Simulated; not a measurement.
Cost against accuracy: kpoints.mp_grid.grid for Sr4Bi2O (P1, 7 atoms in the cell)

Cell: a = 9.5158 Å, b = 9.5158 Å, c = 9.5158 Å, α = 149.35°, β = 149.35°, γ = 43.90°.

Method: HSE06, default PAW files made with PBE (plane waves).

Base settings: basis.ecutwfc = 420 eV; kpoints.mp_grid.grid = 2 2 3; hamiltonian.xc = hse06; hamiltonian.pseudopotentials = {kind: paw} (the program's default PAW files); scf.occupations.method = gaussian; scf.occupations.width = 0.02 eV.

Misses are taken against the tightest run, 3 3 4, which need not be fully converged itself. The energy is the free energy per atom.

Core times come from one kind of shared machine and are given to one figure; runs under 30 s give none.

The starting cell comes from a database of computed structures (which also holds hypothetical and non-ambient phases and stackings), without a prior relaxation at this level. Its atoms were displaced at random from the sites of space group no. 107. The program's pressure includes its estimate of the finite-basis (Pulay) stress.

```csv
kpoints.mp_grid.grid,energy less reference (meV/atom),pressure less reference (GPa),largest difference in the force on any atom (eV/Å),core time / reference (rough)
1 1 2,441.95,2.66,1.436,–
2 2 2,96.09,0.30,0.137,0.1
2 2 3,6.05,-0.01,0.040,0.2
3 3 4,0.00,0.00,0.000,1
```

The last two settings still differ by 6.1 meV/atom, so the table cannot show that the reference is converged.

Coarsest setting among those run that, with all tighter ones, holds the energy within 20 meV/atom of the reference: 2 2 3, off by 6.1 meV/atom; it needs about 0.2 of the reference's time.

Keys are those of the program.
